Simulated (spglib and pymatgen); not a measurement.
Total pair distribution g(r) of the ideal crystal, all pairs weighted alike, broadened by a Gaussian of σ = 0.08 Å:

(r (Å), g(r)): (2.5, 0.00); (2.6, 0.03); (2.7, 0.87); (2.8, 6.20); (2.9, 9.28); (3.0, 2.92); (3.1, 0.19); (3.2, 0.00); (3.3, 0.00); (3.4, 0.00); (3.5, 0.00); (3.6, 0.00); (3.7, 0.00); (3.8, 0.01); (3.9, 0.25); (4.0, 1.65); (4.1, 2.26); (4.2, 0.65); (4.3, 0.04); (4.4, 0.00); (4.5, 0.00); (4.6, 0.00); (4.7, 0.01); (4.8, 0.43); (4.9, 3.61); (5.0, 6.38); (5.1, 2.36); (5.2, 0.18); (5.3, 0.00); (5.4, 0.00); (5.5, 0.01); (5.6, 0.34); (5.7, 1.86); (5.8, 2.12); (5.9, 0.51); (6.0, 0.03)

Problem. To which candidate does the pair distribution belong?
A) PtSe2, P-3m1 (No. 164), a = b = 3.7173 Å, c = 5.8201 Å, α = β = 90.00°, γ = 120.00°
B) ErPt3, Pm-3m (No. 221), a = b = c = 4.0734 Å, α = β = γ = 90.00°
C) GePt2, P-62m (No. 189), a = b = 6.7440 Å, c = 3.5410 Å, α = β = 90.00°, γ = 120.00°
D) PtS2, P-3m1 (No. 164), a = b = 3.5487 Å, c = 5.5971 Å, α = β = 90.00°, γ = 120.00°

Solution. B, ErPt3, Pm-3m (No. 221), a = b = c = 4.0734 Å, α = β = γ = 90.00°

Other candidates: PtSe2, DFT-relaxed, Materials Project mp-1115; PtS2, DFT-relaxed, Materials Project mp-762; GePt2, DFT-relaxed, Materials Project mp-20061.

The structure is the DFT-relaxed one (GGA, GGA+U or r2SCAN) of Materials Project entry mp-1913. (spglib and pymatgen; tolerance 0.01 Å.)
